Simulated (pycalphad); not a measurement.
CALPHAD calculation (pycalphad, COST 507 light-alloy database (1999)), 1 atm. The database dates from 1999; later assessments differ in places, in temperatures and in the compounds included. Diffusion is slow at the low end, where real alloys seldom reach equilibrium.

# Fe-0.29Ti (at.%): equilibrium cooling sequence

| T (K) | phases above | phases below |
|---|---|---|
| 1807.0 | liquid | bcc + liquid |
| 1799.1 | bcc + liquid | bcc |
| 1636.4 | bcc | bcc + fcc |
| 1617.1 | bcc + fcc | fcc |
| 1240.4 | fcc | bcc + fcc |
| 1206.7 | bcc + fcc | bcc |
| 662.8 | bcc | bcc + LAVES_C14 |

Changes were sought between steps of 40 K, so a narrower field can be missed.

Database names, with the compositions (at.%) that they take in these runs: LAVES_C14: Fe 67 Ti 33.
